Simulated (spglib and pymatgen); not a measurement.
**ErFeGe₂ in Cmcm**

```cif
data_Er4Fe4Ge8
_chemical_formula_sum 'Er4 Fe4 Ge8'
_space_group_name_H-M_alt 'Cmcm'
_space_group_IT_number 63
_space_group_name_Hall '-C 2c 2'
_cell_length_a 4.14307
_cell_length_b 16.55480
_cell_length_c 4.19476
_cell_angle_alpha 90.000
_cell_angle_beta 90.000
_cell_angle_gamma 90.000
loop_
_space_group_symop_operation_xyz
  'x, y, z'
  '-x, -y, -z'
  '-x, -y, z+1/2'
  'x, y, -z+1/2'
  'x, -y, -z'
  '-x, y, z'
  '-x, y, -z+1/2'
  'x, -y, z+1/2'
  'x+1/2, y+1/2, z'
  '-x+1/2, -y+1/2, -z'
  '-x+1/2, -y+1/2, z+1/2'
  'x+1/2, y+1/2, -z+1/2'
  'x+1/2, -y+1/2, -z'
  '-x+1/2, y+1/2, z'
  '-x+1/2, y+1/2, -z+1/2'
  'x+1/2, -y+1/2, z+1/2'
loop_
_atom_site_label
_atom_site_type_symbol
_atom_site_symmetry_multiplicity
_atom_site_Wyckoff_symbol
_atom_site_fract_x
_atom_site_fract_y
_atom_site_fract_z
_atom_site_occupancy
Er1 Er 4 c 0.00000 0.10939 0.25000 1
Fe1 Fe 4 c 0.00000 0.31883 0.25000 1
Ge1 Ge 4 c 0.00000 0.45534 0.25000 1
Ge2 Ge 4 c 0.00000 0.74917 0.25000 1
```

Problem. Describe the stacking of atomic layers parallel to (100) and the surface mesh of an ideal cut.

Solution. Surface mesh 4.195 Å × 16.555 Å, angle 90.0°, area 69.44 Å². The stacking repeats (up to a lateral shift) every 2.072 Å. Layers (atoms within 0.1 Å grouped), per mesh:

```csv
layer,height (Å),atoms,gap to next (Å)
1,0.00,Er2 Fe2 Ge4,2.07
```

The structure is the DFT-relaxed one (GGA, GGA+U or r2SCAN) of Materials Project entry mp-1087539. (spglib and pymatgen; tolerance 0.01 Å.)
